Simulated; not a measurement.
Job for Al(H)3(NMe2Et) (C4H14AlN), SMILES CC[N](C)(C)->[AlH3] (connectivity only; charge and spin as stated), neutral, multiplicity 1, B3LYP-D3(BJ)/def2-SVP.

Input for the program:
```yaml
crystal:
  periodic: [false, false, false]
  atoms:
    - {symbol: Al, position_ang: [1.37780812, -0.15948227, 1.05784443]}
    - {symbol: H, position_ang: [1.15120114, -1.70716813, 1.24818331]}
    - {symbol: H, position_ang: [2.67960140, 0.31198911, 0.31208507]}
    - {symbol: H, position_ang: [0.83733573, 0.83281087, 2.15043572]}
    - {symbol: C, position_ang: [-1.87581169, -0.33655571, 1.06475632]}
    - {symbol: C, position_ang: [-1.24920663, -0.61375793, -0.29099047]}
    - {symbol: N, position_ang: [0.01802734, 0.09377243, -0.48105810]}
    - {symbol: C, position_ang: [0.68493725, -0.43187215, -1.66406650]}
    - {symbol: C, position_ang: [-0.16892321, 1.52797132, -0.61858616]}
    - {symbol: H, position_ang: [-1.12310207, -0.49245537, 1.83755561]}
    - {symbol: H, position_ang: [-2.25588249, 0.67887400, 1.14008447]}
    - {symbol: H, position_ang: [-2.70285658, -1.02249538, 1.23187009]}
    - {symbol: H, position_ang: [-1.02398945, -1.68164681, -0.35031720]}
    - {symbol: H, position_ang: [-1.94714152, -0.36083061, -1.10316249]}
    - {symbol: H, position_ang: [0.96016132, -1.47120794, -1.48064547]}
    - {symbol: H, position_ang: [1.59940489, 0.13144566, -1.84212211]}
    - {symbol: H, position_ang: [0.04423554, -0.37398016, -2.55009691]}
    - {symbol: H, position_ang: [-0.75025881, 1.78045449, -1.51190671]}
    - {symbol: H, position_ang: [-0.66670455, 1.91907831, 0.26548555]}
    - {symbol: H, position_ang: [0.81432426, 1.99728138, -0.67869919]}
basis:
  gaussian:
    orbitals: def2-SVP
hamiltonian:
  xc: b3lyp
  dispersion: d3bj
relax: {f_tol: 0.002, max_steps: 200}
```

Program output:

```
WARN dft: RAYON_NUM_THREADS=2 ignored (pool sized by the plan → 2); use --threads N
Functional definition: B3LYP
integrals: 0.19 GiB planned
1774 factors; integrals over basis functions are off by at most 3.3e-4 eV
mean field: 1.06 GiB planned
mean field evaluation 1: about -12448.9698 eV, gradient 5.8e1 eV
mean field evaluation 2: about -12445.9341 eV, gradient 6.8e1 eV
mean field evaluation 4: about -12457.7192 eV, gradient 3.9e0 eV
mean field evaluation 8: about -12457.7807 eV, gradient 1.8e-1 eV
mean field evaluation 16: about -12457.7807 eV, gradient 1.8e-5 eV
mean field -12457.78073525 eV, -457.8149978335 hartree, gradient 1.8e-5 eV, S^2 0.000000; 0 other end points of the search recorded, 0 dependent functions left out
the calculation of the forces begins
reference -12457.78103030 eV, -457.8150086761 hartree; 29, 29 occupied and 129, 129 virtual orbitals, 1774 factors
relax step   1: F+E_penalty+E_count = -12458.66555498 eV  Δ(F+E_penalty+E_count) = +0.000e0 eV  max|allowed force component| = 6.276e-1 eV/Å  Δτ_max = 0.0000 Å  (26 SCF iters, accepted)
these checks for a lower state are left out or cut short: starts, cluster_reference, orbital_swaps, neighbouring_geometries, increment
integrals: 0.19 GiB planned
1774 factors; integrals over basis functions are off by at most 3.7e-4 eV
mean field: 1.06 GiB planned
mean field -12457.91962215 eV, -457.8201018328 hartree, gradient 7.4e-6 eV, S^2 0.000000; 0 other end points of the search recorded, 0 dependent functions left out
the calculation of the forces begins
reference -12457.91992073 eV, -457.8201128055 hartree; 29, 29 occupied and 129, 129 virtual orbitals, 1774 factors
relax step   2: F+E_penalty+E_count = -12458.78215166 eV  Δ(F+E_penalty+E_count) = -1.166e-1 eV  max|allowed force component| = 4.504e-1 eV/Å  Δτ_max = 0.1571 Å  (26 SCF iters, accepted)
these checks for a lower state are left out or cut short: starts, cluster_reference, orbital_swaps, neighbouring_geometries, increment
integrals: 0.19 GiB planned
1774 factors; integrals over basis functions are off by at most 3.6e-4 eV
mean field: 1.06 GiB planned
mean field -12457.93477430 eV, -457.8206586641 hartree, gradient 2.5e-5 eV, S^2 0.000000; 0 other end points of the search recorded, 0 dependent functions left out
the calculation of the forces begins
reference -12457.93507265 eV, -457.8206696280 hartree; 29, 29 occupied and 129, 129 virtual orbitals, 1774 factors
relax step   3: F+E_penalty+E_count = -12458.79632237 eV  Δ(F+E_penalty+E_count) = -1.417e-2 eV  max|allowed force component| = 1.623e-1 eV/Å  Δτ_max = 0.0444 Å  (26 SCF iters, accepted)
these checks for a lower state are left out or cut short: starts, cluster_reference, orbital_swaps, neighbouring_geometries, increment
integrals: 0.19 GiB planned
1774 factors; integrals over basis functions are off by at most 3.6e-4 eV
mean field: 1.06 GiB planned
mean field evaluation 32: about -12457.9029 eV, gradient 4.2e-3 eV
mean field -12457.93795310 eV, -457.8207754829 hartree, gradient 2.6e-5 eV, S^2 0.000000; 0 other end points of the search recorded, 0 dependent functions left out
the calculation of the forces begins
reference -12457.93825152 eV, -457.8207864496 hartree; 29, 29 occupied and 129, 129 virtual orbitals, 1774 factors
relax step   4: F+E_penalty+E_count = -12458.79900681 eV  Δ(F+E_penalty+E_count) = -2.684e-3 eV  max|allowed force component| = 3.416e-2 eV/Å  Δτ_max = 0.0265 Å  (28 SCF iters, accepted)
these checks for a lower state are left out or cut short: starts, cluster_reference, orbital_swaps, neighbouring_geometries, increment
integrals: 0.19 GiB planned
1774 factors; integrals over basis functions are off by at most 3.5e-4 eV
mean field: 1.06 GiB planned
mean field -12457.93949688 eV, -457.8208322157 hartree, gradient 2.5e-5 eV, S^2 0.000000; 0 other end points of the search recorded, 0 dependent functions left out
the calculation of the forces begins
reference -12457.93979526 eV, -457.8208431808 hartree; 29, 29 occupied and 129, 129 virtual orbitals, 1774 factors
relax step   5: F+E_penalty+E_count = -12458.80065061 eV  Δ(F+E_penalty+E_count) = -1.644e-3 eV  max|allowed force component| = 2.824e-2 eV/Å  Δτ_max = 0.0529 Å  (27 SCF iters, accepted)
these checks for a lower state are left out or cut short: starts, cluster_reference, orbital_swaps, neighbouring_geometries, increment
integrals: 0.19 GiB planned
1774 factors; integrals over basis functions are off by at most 3.5e-4 eV
mean field: 1.06 GiB planned
mean field -12457.94042003 eV, -457.8208661408 hartree, gradient 7.4e-6 eV, S^2 0.000000; 0 other end points of the search recorded, 0 dependent functions left out
the calculation of the forces begins
reference -12457.94071853 eV, -457.8208771103 hartree; 29, 29 occupied and 129, 129 virtual orbitals, 1774 factors
relax step   6: F+E_penalty+E_count = -12458.80173056 eV  Δ(F+E_penalty+E_count) = -1.080e-3 eV  max|allowed force component| = 1.998e-2 eV/Å  Δτ_max = 0.0524 Å  (27 SCF iters, accepted)
these checks for a lower state are left out or cut short: starts, cluster_reference, orbital_swaps, neighbouring_geometries, increment
integrals: 0.19 GiB planned
1774 factors; integrals over basis functions are off by at most 3.5e-4 eV
mean field: 1.06 GiB planned
mean field -12457.94043389 eV, -457.8208666502 hartree, gradient 8.2e-6 eV, S^2 0.000000; 0 other end points of the search recorded, 0 dependent functions left out
the calculation of the forces begins
reference -12457.94073218 eV, -457.8208776121 hartree; 29, 29 occupied and 129, 129 virtual orbitals, 1774 factors
relax step   7: F+E_penalty+E_count = -12458.80188652 eV  Δ(F+E_penalty+E_count) = -1.560e-4 eV  max|allowed force component| = 2.149e-2 eV/Å  Δτ_max = 0.0380 Å  (28 SCF iters, accepted)
these checks for a lower state are left out or cut short: starts, cluster_reference, orbital_swaps, neighbouring_geometries, increment
integrals: 0.19 GiB planned
1774 factors; integrals over basis functions are off by at most 3.5e-4 eV
mean field: 1.06 GiB planned
mean field evaluation 64: about -12457.9412 eV, gradient 1.2e-5 eV
mean field -12457.94120616 eV, -457.8208950305 hartree, gradient 1.2e-5 eV, S^2 0.000000; 0 other end points of the search recorded, 0 dependent functions left out
the calculation of the forces begins
reference -12457.94150465 eV, -457.8209059999 hartree; 29, 29 occupied and 129, 129 virtual orbitals, 1774 factors
relax step   8: F+E_penalty+E_count = -12458.80214697 eV  Δ(F+E_penalty+E_count) = -2.604e-4 eV  max|allowed force component| = 1.308e-2 eV/Å  Δτ_max = 0.0121 Å  (22 SCF iters, accepted)
these checks for a lower state are left out or cut short: starts, cluster_reference, orbital_swaps, neighbouring_geometries, increment
integrals: 0.19 GiB planned
1774 factors; integrals over basis functions are off by at most 3.5e-4 eV
mean field: 1.06 GiB planned
mean field -12457.94055944 eV, -457.8208712640 hartree, gradient 1.3e-5 eV, S^2 0.000000; 0 other end points of the search recorded, 0 dependent functions left out
the calculation of the forces begins
reference -12457.94085785 eV, -457.8208822304 hartree; 29, 29 occupied and 129, 129 virtual orbitals, 1774 factors
relax step   9: F+E_penalty+E_count = -12458.80201242 eV  Δ(F+E_penalty+E_count) = +1.345e-4 eV  max|allowed force component| = 4.099e-2 eV/Å  Δτ_max = 0.0118 Å  (22 SCF iters, rejected (line search))
these checks for a lower state are left out or cut short: starts, cluster_reference, orbital_swaps, neighbouring_geometries, increment
integrals: 0.19 GiB planned
1774 factors; integrals over basis functions are off by at most 3.5e-4 eV
mean field: 1.06 GiB planned
mean field -12457.94107792 eV, -457.8208903179 hartree, gradient 8.6e-5 eV, S^2 0.000000; 0 other end points of the search recorded, 0 dependent functions left out
the calculation of the forces begins
reference -12457.94137638 eV, -457.8209012861 hartree; 29, 29 occupied and 129, 129 virtual orbitals, 1774 factors
relax step  10: F+E_penalty+E_count = -12458.80219647 eV  Δ(F+E_penalty+E_count) = -4.951e-5 eV  max|allowed force component| = 2.863e-3 eV/Å  Δτ_max = 0.0059 Å  (19 SCF iters, accepted)
these checks for a lower state are left out or cut short: starts, cluster_reference, orbital_swaps, neighbouring_geometries, increment
integrals: 0.19 GiB planned
1774 factors; integrals over basis functions are off by at most 3.5e-4 eV
mean field: 1.06 GiB planned
mean field -12457.94108293 eV, -457.8208905018 hartree, gradient 1.3e-5 eV, S^2 0.000000; 0 other end points of the search recorded, 0 dependent functions left out
the calculation of the forces begins
reference -12457.94138139 eV, -457.8209014700 hartree; 29, 29 occupied and 129, 129 virtual orbitals, 1774 factors
relax step  11: F+E_penalty+E_count = -12458.80220983 eV  Δ(F+E_penalty+E_count) = -1.335e-5 eV  max|allowed force component| = 2.018e-3 eV/Å  Δτ_max = 0.0087 Å  (22 SCF iters, accepted)
these checks for a lower state are left out or cut short: starts, cluster_reference, orbital_swaps, neighbouring_geometries, increment
integrals: 0.19 GiB planned
1774 factors; integrals over basis functions are off by at most 3.5e-4 eV
mean field: 1.06 GiB planned
mean field -12457.94108698 eV, -457.8208906509 hartree, gradient 2.7e-5 eV, S^2 0.000000; 0 other end points of the search recorded, 0 dependent functions left out
the calculation of the forces begins
reference -12457.94138544 eV, -457.8209016190 hartree; 29, 29 occupied and 129, 129 virtual orbitals, 1774 factors
relax step  12: F+E_penalty+E_count = -12458.80221044 eV  Δ(F+E_penalty+E_count) = -6.180e-7 eV  max|allowed force component| = 1.407e-3 eV/Å  Δτ_max = 0.0019 Å  (18 SCF iters, accepted)
integrals: 0.19 GiB planned
1774 factors; integrals over basis functions are off by at most 3.5e-4 eV
mean field: 1.06 GiB planned
mean field evaluation 96: about -12457.9411 eV, gradient 8.5e-3 eV
mean field -12457.94108698 eV, -457.8208906509 hartree, gradient 2.7e-5 eV, S^2 0.000000; 1 other end points of the search recorded, 0 dependent functions left out
the calculation of the forces begins
reference -12457.94138544 eV, -457.8209016190 hartree; 29, 29 occupied and 129, 129 virtual orbitals, 1774 factors
Total energy: -12458.80250890 eV, -457.8525473225 hartree
Atom 0 at     1.461055    -0.209536     1.067168 Å, force    -0.000528    -0.000913     0.000341 eV/Å
Atom 1 at     1.365250    -1.806093     1.188982 Å, force     0.000725    -0.000391     0.000367 eV/Å
Atom 2 at     2.757301     0.397471     0.344482 Å, force    -0.000202     0.000088     0.000129 eV/Å
Atom 3 at     0.864413     0.654701     2.275442 Å, force     0.000407     0.000292    -0.000026 eV/Å
Atom 4 at    -1.962139    -0.269071     1.036268 Å, force    -0.000537    -0.000720    -0.001042 eV/Å
Atom 5 at    -1.203465    -0.656076    -0.223980 Å, force    -0.000041    -0.000018     0.000817 eV/Å
Atom 6 at     0.063859     0.095859    -0.465571 Å, force     0.000052     0.000881    -0.001407 eV/Å
Atom 7 at     0.682562    -0.422390    -1.705850 Å, force     0.000120     0.000170    -0.000036 eV/Å
Atom 8 at    -0.178314     1.546879    -0.605620 Å, force    -0.000609    -0.000187    -0.000256 eV/Å
Atom 9 at    -1.339150    -0.377665     1.935161 Å, force     0.000555    -0.000180     0.000743 eV/Å
Atom 10 at    -2.337471     0.764293     1.001237 Å, force    -0.000324     0.000564     0.000242 eV/Å
Atom 11 at    -2.833912    -0.932599     1.140142 Å, force    -0.000363    -0.000078     0.000244 eV/Å
Atom 12 at    -0.923432    -1.718432    -0.174510 Å, force    -0.000029    -0.000210     0.000352 eV/Å
Atom 13 at    -1.849367    -0.525892    -1.113446 Å, force     0.000117     0.000323    -0.000372 eV/Å
Atom 14 at     0.908383    -1.490234    -1.581441 Å, force    -0.000003    -0.000007     0.000129 eV/Å
Atom 15 at     1.620076     0.113408    -1.899963 Å, force     0.000265    -0.000084    -0.000131 eV/Å
Atom 16 at    -0.001845    -0.294286    -2.563051 Å, force    -0.000085     0.000130     0.000064 eV/Å
Atom 17 at    -0.890116     1.747787    -1.426208 Å, force    -0.000135    -0.000026    -0.000512 eV/Å
Atom 18 at    -0.574656     1.955586     0.331032 Å, force     0.000060     0.000048     0.000470 eV/Å
Atom 19 at     0.774126     2.048515    -0.823626 Å, force     0.000552     0.000319    -0.000116 eV/Å
Dipole moment:    -0.785661     0.155888    -0.772201 e Å
```

The run converged.

Cost: very roughly 3 core-minutes.
